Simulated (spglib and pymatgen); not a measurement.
# Ca₂GaFeO₅ in Pnma

Space group Pnma (No. 62); a = 5.482 Å, b = 14.736 Å, c = 5.687 Å, α = β = γ = 90.00°

| atom | site | symmetry | x | y | z |
|---|---|---|---|---|---|
| Ca | 8d | 1 | 0.0208 | 0.1084 | 0.9715 |
| Ga | 4c | .m. | 0.0482 | 0.2500 | 0.4292 |
| Fe | 4b | -1 | 0.0000 | 0.0000 | 0.5000 |
| O | 4c | .m. | 0.3946 | 0.2500 | 0.3729 |
| O | 8d | 1 | 0.2627 | 0.0152 | 0.2640 |
| O | 8d | 1 | 0.0327 | 0.6428 | 0.4254 |

Question: How many optical modes are there at Γ, of which symmetry, and which show in IR and Raman spectra?

Answer: Point group mmm, 36 atoms in the primitive cell, 108 modes. Γ = 13Ag + 11B1g + 13B2g + 11B3g + 14Au + 16B1u + 14B2u + 16B3u. Acoustic: B1u + B2u + B3u. IR active: 15B1u + 13B2u + 15B3u. Raman active: 13Ag + 11B1g + 13B2g + 11B3g. Silent: 14Au. (Labels as in phonopy's character tables, standard setting.)

Question: Which tensor components does the point group allow?

Answer: 
- Point group = mmm
- Centre of inversion = yes
- Chiral (Sohncke) group = no
- Spontaneous polarisation = forbidden
- Dielectric tensor = 3 independent; non-zero ε11, ε22, ε33
- Piezoelectric tensor = all zero
- Elastic tensor = 9 independent; non-zero C11, C12, C13, C22, C23, C33, C44, C55, C66

(Cartesian frame: a along x, b in the xy plane; Voigt indices.)

The structure is the DFT-relaxed one (GGA, GGA+U or r2SCAN) of Materials Project entry mp-648069. Analysis: spglib and pymatgen, 0.01 Å.
